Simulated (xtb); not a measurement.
(Z)-1-bromo-1,2-difluoroprop-1-ene (C₃H₃BrF₂), SMILES C/C(F)=C(\F)Br. All values are semi-empirical tight-binding results from xtb (GFN2-xTB unless named), good for trends rather than for accurate numbers. The structure is a stationary point at GFN2-xTB.

Optimised geometry:

Bonded distances (Å): C1–C2 1.487, C1–H7 1.090, C1–H8 1.090, C1–H9 1.085, C2–F3 1.344, C2–C4 1.330, C4–F5 1.336, C4–Br6 1.885. Bond angles (°): C2–C1–H7 109.6, C2–C1–H8 109.5, C2–C1–H9 110.4, H7–C1–H8 108.0, H7–C1–H9 109.7, H8–C1–H9 109.7, C1–C2–F3 115.0, C1–C2–C4 126.7, F3–C2–C4 118.3, C2–C4–F5 120.9, C2–C4–Br6 125.5, F5–C4–Br6 113.6.
Charge 0, spin multiplicity 1.

| Item | Result |
|---|---|
| point group as xtb finds it | Cs |
| orbital gap | 4.31 eV |
| zero-point energy | 33.2 kcal/mol |
| G − E(el) at 298.15 K (modified RRHO) | 12.9 kcal/mol |
| static polarisability (D4 model) | 59.5 bohr³ |
| solvation energy, GFN2-xTB/ALPB(water) | -1.8 kcal/mol |
| solvation energy, GFN2-xTB/ALPB(hexane) | -4.2 kcal/mol |

Computed atomic charges and the Wiberg bond orders between heavy atoms:
charges (e) C1 -0.12, C2 0.15, F3 -0.19, C4 0.19, F5 -0.19, Br6 -0.09, H7 0.09, H8 0.09, H9 0.08. Bond orders C1–C2 1.02, C2–F3 0.98, C2–C4 1.72, C4–F5 0.98, C4–Br6 1.01.
